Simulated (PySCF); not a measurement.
Gas-phase reaction: 3 Ge2H6 + 2 Cl → 2 GeHCl + 4 GeH4

Method: PySCF energies plus ideal-gas RRHO corrections (1 bar). † marks an energy on the PBE0/def2-TZVP geometry and frequencies; other levels use their own. CCSD(T) freezes the core. 6-31G* has spherical d functions here. Open shells (unrestricted): Cl (multiplicity 2, electronic degeneracy 6); the rest are closed-shell singlets. Spin-orbit splitting is ignored; it lowers the true energy and changes the entropy of Cl. B3LYP is the form with VWN-RPA correlation. Ge: all electrons, no relativistic terms. GeHCl: computed as isolated molecules; such fragments, hydroxides, amides, oligomers or adducts are transient or little studied in the gas. CCSD(T) isn't extrapolated to the basis-set limit; its ΔH°(298 K) is -212.7 kJ in def2-SVP and -218.6 kJ in def2-TZVPP. The harmonic model lacks anharmonicity and excited electronic states, which grow with temperature; levels with a mode under 35 cm⁻¹ are left out. Internal rotation in Ge2H6 is treated as a harmonic vibration of one conformer, which makes the entropy rough.

ΔH° and ΔS° at 298 K: B3LYP/def2-TZVP† -292 kJ, 162 J/K; CCSD(T)/def2-TZVPP† -219 kJ, 162 J/K; HF/6-31G* -133 kJ, 168 J/K; HF/def2-TZVP† -168 kJ, 162 J/K; M06-2X/def2-TZVP† -288 kJ, 162 J/K; PBE/def2-SVP -277 kJ, 159 J/K.

Q: With the heat capacities included, give log10 K (1 bar) at 500, 1000, 1400, 1600, 1800 K from B3LYP/def2-TZVP†, CCSD(T)/def2-TZVPP†, HF/6-31G*, HF/def2-TZVP†, M06-2X/def2-TZVP†, PBE/def2-SVP.

A: 
| T (K) | B3LYP/def2-TZVP† | CCSD(T)/def2-TZVPP† | HF/6-31G* | HF/def2-TZVP† | M06-2X/def2-TZVP† | PBE/def2-SVP |
|---|---|---|---|---|---|---|
| 500 | 38.7 | 31.1 | 22.5 | 25.8 | 38.3 | 37.0 |
| 1000 | 22.7 | 18.9 | 14.7 | 16.2 | 22.5 | 21.8 |
| 1400 | 17.8 | 15.1 | 12.2 | 13.2 | 17.6 | 17.1 |
| 1600 | 16.2 | 13.8 | 11.4 | 12.2 | 16.1 | 15.6 |
| 1800 | 14.9 | 12.8 | 10.7 | 11.4 | 14.8 | 14.4 |
